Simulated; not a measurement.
System: chloro(trifluoro)silane, sum formula SiClF3 (charge 0, singlet). 
Structure (B3LYP-D3(BJ)/def2-TZVP minimum search):
```xyz
5

Si    -0.3309    -0.0011     0.0428
F     -0.9308     1.4154    -0.2804
F     -1.0035    -1.0564    -0.9085
F     -0.6909    -0.3680     1.5282
Cl     1.6623     0.0057    -0.2148
```
Charge 0, spin multiplicity 1.

Total electronic energies in hartree. Valence correlation only, unless marked. Spin-orbit coupling is left out. Non-relativistic. CBS marks a two-point X^-3 extrapolation of the correlation energy; Hartree-Fock from the larger set (for Q and 5 zeta extrapolated as (X+1)exp(-9√X)). [CCSD(T)-MP2]/basis is that difference in the basis named.

```json
[
 {"level": "RI-HF/aug-cc-pV(Q+d)Z", "program": "unnamed code", "energy (Eh)": "-1047.21904"},
 {"level": "r2SCAN-D4/def2-TZVPD", "program": "unnamed code + dftd4", "energy (Eh)": "-1049.47859"},
 {"level": "PBE0-D4/def2-TZVPD", "program": "unnamed code + dftd4", "energy (Eh)": "-1049.09518"},
 {"level": "PBE0/def2-TZVP", "program": "unnamed code", "energy (Eh)": "-1049.08940"},
 {"level": "r2SCAN0/def2-TZVPD", "program": "unnamed code", "energy (Eh)": "-1049.43061"},
 {"level": "LC-wPBE-D4/def2-TZVPD", "program": "unnamed code + dftd4", "energy (Eh)": "-1049.27537"},
 {"level": "wB97M-V/def2-TZVPD", "program": "unnamed code", "energy (Eh)": "-1049.54938"},
 {"level": "MP2/6-31G*", "program": "unnamed code", "energy (Eh)": "-1047.69717"},
 {"level": "MP2/aug-cc-pV(T+d)Z", "program": "unnamed code", "energy (Eh)": "-1048.26241"},
 {"level": "MP2/aug-cc-pV(Q+d)Z", "program": "unnamed code", "energy (Eh)": "-1048.38016"},
 {"level": "MP2/CBS(cc-pV(T+d)Z,cc-pV(Q+d)Z)", "program": "unnamed code", "energy (Eh)": "-1048.4391"},
 {"level": "RI-MP2/cc-pV(Q+d)Z", "program": "unnamed code", "energy (Eh)": "-1048.36539"},
 {"level": "RI-MP2/CBS(aug-cc-pV(T+d)Z,aug-cc-pV(Q+d)Z)", "program": "unnamed code", "energy (Eh)": "-1048.4428"},
 {"level": "SCS-MP2/STO-3G", "program": "unnamed code", "energy (Eh)": "-1034.50492"},
 {"level": "CCSD/cc-pVTZ", "program": "unnamed code", "energy (Eh)": "-1048.23031"},
 {"level": "CCSD/cc-pV(5+d)Z", "program": "unnamed code", "energy (Eh)": "-1048.41722"},
 {"level": "CCSD/CBS(cc-pV(T+d)Z,cc-pV(Q+d)Z)", "program": "unnamed code", "energy (Eh)": "-1048.4434"},
 {"level": "CCSD(T)/6-31G*", "program": "unnamed code", "energy (Eh)": "-1047.72623"},
 {"level": "CCSD(T)/aug-cc-pV(T+d)Z", "program": "unnamed code", "energy (Eh)": "-1048.31265"},
 {"level": "RI-MP2/CBS(aug-cc-pV(T+d)Z,aug-cc-pV(Q+d)Z)+[CCSD(T)-MP2]/aug-cc-pV(T+d)Z", "program": "unnamed code", "energy (Eh)": "-1048.4931"},
 {"level": "RI-MP2/CBS(cc-pV(T+d)Z,cc-pV(Q+d)Z)+[CCSD(T)-MP2]/cc-pV(T+d)Z", "program": "unnamed code", "energy (Eh)": "-1048.4864"},
 {"level": "RI-MP2/CBS(aug-cc-pV(T+d)Z,aug-cc-pV(Q+d)Z)+[CCSD(T)-MP2]/aug-cc-pV(Q+d)Z", "program": "unnamed code", "energy (Eh)": "-1048.4907"},
 {"level": "CCSD(T)/CBS(cc-pV(Q+d)Z,cc-pV(5+d)Z)", "program": "unnamed code", "energy (Eh)": "-1048.5000"}
]
```

Totals of different functionals don't rank their quality; only differences between species are comparable.
